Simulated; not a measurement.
We look at the formation energy of the neutral V_Ba in BaSnO3 (cubic perovskite, Pm-3m). Reaction: 8 BaSnO3 (cubic perovskite) → cell A + Ba (bcc).

Cell A: a supercell of 40 sites of BaSnO3 (cubic perovskite, Pm-3m) with one empty Ba site amid 12 O; partly filled levels (a metallic host or states in the gap) with PBE; spin state with PBE: run without spin, k-point mesh 3×3×3.
```
CELL_PARAMETERS angstrom
      8.35191     0.00000     0.00000
      0.00000     8.35191     0.00000
      0.00000     0.00000     8.35191
ATOMIC_POSITIONS crystal
  Sn 0.00305 0.00305 0.00305
  O  0.98974 0.25000 0.98974
  O  0.25000 0.98974 0.98974
  O  0.98974 0.98974 0.25000
  Ba 0.25000 0.25000 0.75000
  Sn 0.00305 0.00305 0.49695
  O  0.98974 0.25000 0.51026
  O  0.25000 0.98974 0.51026
  O  0.99875 0.99875 0.75000
  Ba 0.25000 0.75000 0.25000
  Sn 0.00305 0.49695 0.00305
  O  0.99875 0.75000 0.99875
  O  0.25000 0.51026 0.98974
  O  0.98974 0.51026 0.25000
  Ba 0.25000 0.75000 0.75000
  Sn 0.00305 0.49695 0.49695
  O  0.99875 0.75000 0.50125
  O  0.25000 0.51026 0.51026
  O  0.99875 0.50125 0.75000
  Ba 0.75000 0.25000 0.25000
  Sn 0.49695 0.00305 0.00305
  O  0.51026 0.25000 0.98974
  O  0.75000 0.99875 0.99875
  O  0.51026 0.98974 0.25000
  Ba 0.75000 0.25000 0.75000
  Sn 0.49695 0.00305 0.49695
  O  0.51026 0.25000 0.51026
  O  0.75000 0.99875 0.50125
  O  0.50125 0.99875 0.75000
  Ba 0.75000 0.75000 0.25000
  Sn 0.49695 0.49695 0.00305
  O  0.50125 0.75000 0.99875
  O  0.75000 0.50125 0.99875
  O  0.51026 0.51026 0.25000
  Ba 0.75000 0.75000 0.75000
  Sn 0.49695 0.49695 0.49695
  O  0.50125 0.75000 0.50125
  O  0.75000 0.50125 0.50125
  O  0.50125 0.50125 0.75000
```

Reference: Ba (bcc, Im-3m), 1 atom in the cell, k-point mesh 18×18×18 on the run's own vectors. Conventional cell: a = b = c = 5.020 Å, α = β = γ = 90.00°.

Reference: BaSnO3 (cubic perovskite, Pm-3m), 40 atoms in the cell, a perfect crystal on lattice vectors that match the other cells', k-point mesh 3×3×3 on the run's own vectors.

All numbers come from an electronic-structure code, plane waves with PAW, the program's default PAW set, cutoff 420 eV. The structures are at rest with PBE, within the held lattices; other levels are single points on them. HSE06 runs on coarser k-point meshes, mended by the PBE difference between the two meshes. Some cells are metallic or hold partly filled levels, where a hybrid on a coarse mesh is less sure. Neutral cells; Fermi-Dirac smearing of at most 0.10 eV in the solids, energies taken to zero width. The lattices are those relaxed with PBE, so at other levels the solids can be strained, which adds to the spread. Larger cells are relaxed from a start prepared with the learned potential CHGNet, on a coarser mesh till forces fall under 0.03 eV/Å, which some starts already meet. A dispersion term (D3(BJ), or D4 for r2SCAN) was computed beside these levels and is taken off wherever the name lacks it. Static lattices, no vibrational contributions. Cells are local rest points, mostly with their start's symmetry. The runs are scalar-relativistic, without spin-orbit coupling. Values are for these cell sizes. Mesh and cell size may move defect energies by 0.1 eV or more. The value holds for the reservoirs listed; other chemical potentials shift it.

Give the value at the level PBE.

8.55 eV, for 8 BaSnO3 (cubic perovskite) → cell A + Ba (bcc).

List the value at the remaining levels and say how far they part.


```
Method  value (eV)  less PBE
------  ----------  --------
HSE06        11.17      2.62
```

The levels span 2.62 eV, from PBE (8.55) to HSE06 (11.17).
